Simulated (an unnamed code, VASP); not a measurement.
# Cross-check of Ca2MgP2 between VASP and the unnamed code, part 3 of 3

Wanted: the spread between two codes on one cell, functional and k mesh. The cell is invented: As first built, before any earlier steps moved the atoms (in the runner's words): it takes the Sr2MgN2 structure with some of its atoms replaced by other elements, volume scaled by an estimate. It may not be a known or stable phase. The cell is taken from a series of VASP runs on this material, whose earlier steps may have relaxed, scaled or displaced it; both programs get it as it stands.

VASP 6.6.1 and the unnamed code.

So far: Set-up; the unnamed code: zone-centre phonons, PBEsol; VASP: zone-centre phonons, PBEsol.

## 3. VASP: zone-centre phonons, PBEsol (continued)

Level of this step: PBEsol; plane waves and PAW (Ca_sv, P, Mg); invented cell (VASP).

Numbers of over 12 decimals in the logs are rounded to 6 here.

OUTCAR, selected parts (step 3):

```text
ion  position               nearest neighbor table
   1  0.668  0.668  0.000-   3 2.88   4 2.92   4 2.92   4 2.92   4 2.92
   2  0.332  0.332  0.000-   4 2.88   3 2.92   3 2.92   3 2.92   3 2.92
   3  0.850  0.850  0.000-   5 2.37   1 2.88   2 2.92   2 2.92   2 2.92   2 2.92
   4  0.150  0.150  0.000-   5 2.37   2 2.88   1 2.92   1 2.92   1 2.92   1 2.92
   5  0.000  0.000  0.000-   3 2.37   4 2.37

  LATTYP: Found a body centered tetragonal cell.
 ALAT       =     4.1059765296
 C/A-ratio  =     3.8548553245

 Subroutine GETGRP returns: Found 16 space group operations
 (whereof 16 operations were pure point group operations)

The static configuration has the point symmetry D_4h.

 Found    102 irreducible k-points:

   k-points           NKPTS =    102   k-points in BZ     NKDIM =    102   number of bands    NBANDS=     22

   dimension x,y,z NGX =    56 NGY =   56 NGZ =   56
   dimension x,y,z NGXF=   112 NGYF=  112 NGZF=  112

   ENCUT  =  400.0 eV  29.40 Ry    5.42 a.u.  13.75 13.75 13.75*2*pi/ulx,y,z

   NELECT =      32.0000    total number of electrons

 k-points in reciprocal lattice and weights: Automatic mesh
   0.00000000  0.00000000  0.00000000       0.001
   0.10000000  0.00000000  0.00000000       0.008
   0.20000000  0.00000000  0.00000000       0.008
   0.30000000  0.00000000  0.00000000       0.008
   0.40000000 -0.00000000  0.00000000       0.008
   0.50000000 -0.00000000  0.00000000       0.004
   0.10000000  0.10000000  0.00000000       0.008
   0.20000000  0.10000000  0.00000000       0.016
   0.30000000  0.10000000  0.00000000       0.016
[...]
-0.30000000  0.40000000  0.20000000       0.016
[...]
POSITION                                       TOTAL-FORCE (eV/Angst)
 -----------------------------------------------------------------------------------
      0.00000      0.00000     10.57959         0.000000      0.000000      0.010183
      0.00000      0.00000      5.24835        -0.000000     -0.000000     -0.010183
      0.00000      0.00000     13.45594        -0.000000     -0.000000      0.004478
      0.00000      0.00000      2.37200        -0.000000     -0.000000     -0.004478
      0.00000      0.00000      0.00000         0.000000      0.000000      0.000000
 -----------------------------------------------------------------------------------
    total drift:                                0.000000      0.000000     -0.000000

 Eigenvectors and eigenvalues of the dynamical matrix
 ----------------------------------------------------

   1 f  =   14.123612 THz    88.741273 2PiTHz  471.112997 cm-1    58.410541 meV
             X         Y         Z           dx          dy          dz
      0.000000  0.000000 10.579591     0.000000    0.000000    0.000161
      0.000000  0.000000  5.248355     0.000000    0.000000    0.000161
      0.000000  0.000000 13.455942     0.000000    0.000000   -0.375467
      0.000000  0.000000  2.372004     0.000000    0.000000   -0.375467
      0.000000  0.000000  0.000000    -0.000000   -0.000000    0.847378

   2 f  =    9.533965 THz    59.903669 2PiTHz  318.018844 cm-1    39.429294 meV
             X         Y         Z           dx          dy          dz
      0.000000  0.000000 10.579591     0.000000   -0.000000    0.038756
      0.000000  0.000000  5.248355     0.000000    0.000000   -0.038756
      0.000000  0.000000 13.455942     0.000000   -0.000000   -0.706044
      0.000000  0.000000  2.372004     0.000000    0.000000    0.706044
      0.000000  0.000000  0.000000    -0.000000    0.000000   -0.000000

   3 f  =    6.735279 THz    42.319007 2PiTHz  224.664729 cm-1    27.854864 meV
             X         Y         Z           dx          dy          dz
      0.000000  0.000000 10.579591     0.000000    0.000000    0.509355
      0.000000  0.000000  5.248355     0.000000    0.000000    0.509355
      0.000000  0.000000 13.455942    -0.000000   -0.000000   -0.415549
      0.000000  0.000000  2.372004    -0.000000   -0.000000   -0.415549
      0.000000  0.000000  0.000000    -0.000000   -0.000000   -0.368447

   4 f  =    6.715851 THz    42.196938 2PiTHz  224.016686 cm-1    27.774517 meV
             X         Y         Z           dx          dy          dz
      0.000000  0.000000 10.579591    -0.003226    0.505925    0.000000
      0.000000  0.000000  5.248355     0.003226   -0.505925   -0.000000
      0.000000  0.000000 13.455942    -0.003150    0.493983   -0.000000
      0.000000  0.000000  2.372004     0.003150   -0.493983    0.000000
      0.000000  0.000000  0.000000     0.000000   -0.000000   -0.000000

   5 f  =    6.715851 THz    42.196938 2PiTHz  224.016686 cm-1    27.774517 meV
             X         Y         Z           dx          dy          dz
      0.000000  0.000000 10.579591     0.505925    0.003226   -0.000000
      0.000000  0.000000  5.248355    -0.505925   -0.003226    0.000000
      0.000000  0.000000 13.455942     0.493983    0.003150    0.000000
      0.000000  0.000000  2.372004    -0.493983   -0.003150   -0.000000
      0.000000  0.000000  0.000000    -0.000000   -0.000000   -0.000000

   6 f  =    6.646846 THz    41.763367 2PiTHz  221.714926 cm-1    27.489135 meV
             X         Y         Z           dx          dy          dz
      0.000000  0.000000 10.579591     0.334922    0.332498   -0.000000
      0.000000  0.000000  5.248355     0.334922    0.332498    0.000000
      0.000000  0.000000 13.455942    -0.373547   -0.370844    0.000000
      0.000000  0.000000  2.372004    -0.373547   -0.370844    0.000000
      0.000000  0.000000  0.000000    -0.014515   -0.014410    0.000000

   7 f  =    6.646846 THz    41.763367 2PiTHz  221.714926 cm-1    27.489135 meV
             X         Y         Z           dx          dy          dz
      0.000000  0.000000 10.579591    -0.332498    0.334922    0.000000
      0.000000  0.000000  5.248355    -0.332498    0.334922   -0.000000
      0.000000  0.000000 13.455942     0.370844   -0.373547    0.000000
      0.000000  0.000000  2.372004     0.370844   -0.373547   -0.000000
      0.000000  0.000000  0.000000     0.014410   -0.014515    0.000000

   8 f  =    4.978581 THz    31.281347 2PiTHz  166.067589 cm-1    20.589748 meV
             X         Y         Z           dx          dy          dz
      0.000000  0.000000 10.579591     0.000000   -0.000000    0.706044
      0.000000  0.000000  5.248355     0.000000   -0.000000   -0.706044
      0.000000  0.000000 13.455942    -0.000000   -0.000000    0.038756
      0.000000  0.000000  2.372004    -0.000000    0.000000   -0.038756
      0.000000  0.000000  0.000000     0.000000   -0.000000   -0.000000

   9 f  =    2.789002 THz    17.523816 2PiTHz   93.031089 cm-1    11.534380 meV
             X         Y         Z           dx          dy          dz
      0.000000  0.000000 10.579591     0.001565    0.197704   -0.000000
      0.000000  0.000000  5.248355     0.001565    0.197704   -0.000000
      0.000000  0.000000 13.455942     0.001545    0.195128    0.000000
      0.000000  0.000000  2.372004     0.001545    0.195128   -0.000000
      0.000000  0.000000  0.000000    -0.007280   -0.919573    0.000000

  10 f  =    2.789002 THz    17.523816 2PiTHz   93.031089 cm-1    11.534380 meV
             X         Y         Z           dx          dy          dz
      0.000000  0.000000 10.579591     0.197704   -0.001565    0.000000
      0.000000  0.000000  5.248355     0.197704   -0.001565    0.000000
      0.000000  0.000000 13.455942     0.195128   -0.001545    0.000000
      0.000000  0.000000  2.372004     0.195128   -0.001545    0.000000
      0.000000  0.000000  0.000000    -0.919573    0.007280    0.000000

  11 f  =    2.382469 THz    14.969494 2PiTHz   79.470609 cm-1     9.853095 meV
             X         Y         Z           dx          dy          dz
      0.000000  0.000000 10.579591    -0.089202   -0.485873    0.000000
      0.000000  0.000000  5.248355     0.089202    0.485873   -0.000000
      0.000000  0.000000 13.455942     0.091358    0.497618   -0.000000
      0.000000  0.000000  2.372004    -0.091358   -0.497618    0.000000
      0.000000  0.000000  0.000000     0.000000    0.000000   -0.000000

  12 f  =    2.382469 THz    14.969494 2PiTHz   79.470609 cm-1     9.853095 meV
             X         Y         Z           dx          dy          dz
      0.000000  0.000000 10.579591    -0.485873    0.089202   -0.000000
      0.000000  0.000000  5.248355     0.485873   -0.089202    0.000000
      0.000000  0.000000 13.455942     0.497618   -0.091358    0.000000
      0.000000  0.000000  2.372004    -0.497618    0.091358   -0.000000
      0.000000  0.000000  0.000000     0.000000   -0.000000    0.000000

  13 f/i=    0.003831 THz     0.024073 2PiTHz    0.127799 cm-1     0.015845 meV
             X         Y         Z           dx          dy          dz
      0.000000  0.000000 10.579591    -0.000000    0.000000    0.490467
      0.000000  0.000000  5.248355    -0.000000    0.000000    0.490467
      0.000000  0.000000 13.455942    -0.000000    0.000000    0.431675
      0.000000  0.000000  2.372004    -0.000000    0.000000    0.431675
      0.000000  0.000000  0.000000    -0.000000    0.000000    0.382358

  14 f/i=    0.031677 THz     0.199033 2PiTHz    1.056636 cm-1     0.131006 meV
             X         Y         Z           dx          dy          dz
      0.000000  0.000000 10.579591    -0.300898    0.384243   -0.000000
      0.000000  0.000000  5.248355    -0.300898    0.384243   -0.000000
      0.000000  0.000000 13.455942    -0.265085    0.338511   -0.000000
      0.000000  0.000000  2.372004    -0.265085    0.338511   -0.000000
      0.000000  0.000000  0.000000    -0.241882    0.308881   -0.000000

  15 f/i=    0.031677 THz     0.199033 2PiTHz    1.056636 cm-1     0.131006 meV
             X         Y         Z           dx          dy          dz
      0.000000  0.000000 10.579591     0.384243    0.300898    0.000000
      0.000000  0.000000  5.248355     0.384243    0.300898    0.000000
      0.000000  0.000000 13.455942     0.338511    0.265085    0.000000
      0.000000  0.000000  2.372004     0.338511    0.265085    0.000000
      0.000000  0.000000  0.000000     0.308881    0.241882    0.000000

 ELASTIC MODULI CONTR FROM IONIC RELAXATION (kBar)
 Direction    XX          YY          ZZ          XY          YZ          ZX
 --------------------------------------------------------------------------------
 XX          -8.0195     -8.0195     28.6360      0.0000     -0.0000      0.0000
 YY          -8.0195     -8.0195     28.6360      0.0000     -0.0000      0.0000
 ZZ          28.6360     28.6360   -451.6220      0.0000      0.0000     -0.0000
 XY           0.0000      0.0000      0.0000      0.0000      0.0000      0.0000
 YZ          -0.0000     -0.0000      0.0000      0.0000   -114.0504     -0.0000
 ZX           0.0000      0.0000     -0.0000      0.0000     -0.0000    -84.9925
 --------------------------------------------------------------------------------
```

## 4. Comparison

Known differences besides the potentials themselves: the data sets hold 40 valence electrons in the unnamed code (default PAW (the set named soft_2) files) and 32 in VASP; the cutoff is 420 eV in the unnamed code and 400 eV in VASP; the unnamed code makes its cores anew for this functional, VASP keeps those of its PBE data sets; VASP leaves aspherical gradient terms in its spheres out (LASPH is not set), the unnamed code keeps them. Total energies have different zeros and are not compared.

Both answers:

```csv
quantity,unnamed code,VASP,difference
optical mode 1 to 2 (cm⁻¹),76.1,79.5,-4.24 %
optical mode 3 to 4 (cm⁻¹),92.2,93.0,-0.89 %
optical mode 5 (cm⁻¹),165.3,166.1,-0.49 %
optical mode 6 to 7 (cm⁻¹),219.9,221.7,-0.80 %
optical mode 8 to 9 (cm⁻¹),222.3,224.0,-0.74 %
optical mode 10 (cm⁻¹),224.0,224.7,-0.30 %
optical mode 11 (cm⁻¹),316.6,318.0,-0.45 %
optical mode 12 (cm⁻¹),469.2,471.1,-0.41 %
```

Modes are paired by rising frequency and degeneracy, not by their patterns, so a pair may still set unlike modes beside each other.

## 5. Results

* r.m.s. difference of the optical zone-centre modes, each program's sorted by frequency (zone-centre phonons, PBEsol): 1.9 cm⁻¹
* difference in optical mode 1 to 2 (zone-centre phonons, PBEsol): -4.2 %

**Reading.** The r.m.s. difference of the optical zone-centre modes, each program's sorted by frequency is 1.9 cm⁻¹ (zone-centre phonons, PBEsol). Among the rows given in per cent, the largest difference of the zone-centre phonons, PBEsol pair is in optical mode 1 to 2, -4.2 %. How closely two codes agree says nothing of how well the functional describes the real material.

[Lines on the potential files, build, host, timing and source positions are cut from VASP's logs without a mark.]

[Logs are printed without paths, hosts, clocks, repeated set-up lines and the standing remarks that a program may print on its own settings, such as how far it seeks lower states.]

[Hosts, paths, dates, database ids (printed as entryN), source tags and the programs' standing remarks are cut or masked in the printed files.]
